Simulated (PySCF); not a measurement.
Gas-phase reaction: 2 GeHCl + 2 H + Cl₂ ⇌ 2 GeH₂Cl₂

Energies from PySCF, thermal terms from the rigid-rotor harmonic-oscillator model, ideal gas at 1 bar. † marks an energy on the PBE0/def2-TZVP geometry and frequencies; other levels use their own. CCSD(T) freezes the core. Open shells (unrestricted): H (multiplicity 2); the rest are closed-shell singlets. Ge: all electrons, no relativistic terms. GeHCl: computed as isolated molecules; such fragments, hydroxides, amides, oligomers or adducts are transient or little studied in the gas. CCSD(T) isn't extrapolated to the basis-set limit; its ΔH°(298 K) is -973.3 kJ in def2-SVP and -992.2 kJ in def2-TZVPP. The harmonic model lacks anharmonicity and excited electronic states, which grow with temperature; levels with a mode under 35 cm⁻¹ are left out.

ΔH° and ΔS° at 298 K: BLYP/def2-TZVP† -861 kJ, -379 J/K; CCSD(T)/def2-SVP† -973 kJ, -379 J/K; PBE/def2-SVP -929 kJ, -379 J/K; PBE0/def2-QZVP† -952 kJ, -379 J/K; PBE0/def2-TZVP -955 kJ, -379 J/K; LDA/def2-TZVP† -1019 kJ, -379 J/K.

**Question.** With the heat capacities included, give log10 K (1 bar) at 600, 800, 1200, 1600, 2500 K from BLYP/def2-TZVP†, CCSD(T)/def2-SVP†, PBE/def2-SVP, PBE0/def2-QZVP†, PBE0/def2-TZVP, LDA/def2-TZVP†.

**Answer.** 
| T (K) | BLYP/def2-TZVP† | CCSD(T)/def2-SVP† | PBE/def2-SVP | PBE0/def2-QZVP† | PBE0/def2-TZVP | LDA/def2-TZVP† |
|---|---|---|---|---|---|---|
| 600 | 55.0 | 64.7 | 60.9 | 62.8 | 63.1 | 68.7 |
| 800 | 36.2 | 43.5 | 40.6 | 42.0 | 42.2 | 46.4 |
| 1200 | 17.3 | 22.2 | 20.3 | 21.2 | 21.4 | 24.2 |
| 1600 | 7.9 | 11.6 | 10.2 | 10.9 | 11.0 | 13.1 |
| 2500 | -2.1 | 0.3 | -0.6 | -0.2 | -0.1 | 1.2 |
